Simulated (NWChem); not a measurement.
# C₂H₆O₂Si; SMILES O=CCO[SiH3]

```xyz
11

O     -0.7800     2.3768     0.0000
C      0.3639     1.9959     0.0000
C      0.8036     0.5431     0.0000
O     -0.2974    -0.3226     0.0000
Si    -0.1533    -1.9818     0.0000
H      1.2222     2.7081     0.0000
H      1.4516     0.3981     0.8838
H      1.4516     0.3981    -0.8838
H     -1.5323    -2.5173     0.0000
H      0.5838    -2.4546     1.2067
H      0.5838    -2.4546    -1.2067
```
Atoms are numbered in this order, from 1.

Computed with NWChem. All runs use the structure optimised with B3LYP/6-31G* (spherical d). Total energies of different functionals are on different scales.

```
level                energy (Ha)  highest occupied level (eV)  orbital gap (eV)  dipole (D)
-------------------  -----------  ---------------------------  ----------------  ----------
PBE/def2-TZVP          -519.4504                        -6.04              3.98        3.16
B3LYP/def2-TZVP        -519.8971                            …                 …        3.39
TPSSh/def2-TZVP        -519.8959                        -6.78              5.38        3.30
CAM-B3LYP/def2-TZVP    -519.7853                        -9.12              9.51        3.51
PBE0/def2-TZVP         -519.4855                        -7.64              6.79        3.39
```

Question: What belongs in the gaps?

Answer: 
- B3LYP/def2-TZVP, highest occupied level (eV): -7.42
- B3LYP/def2-TZVP, orbital gap (eV): 6.27
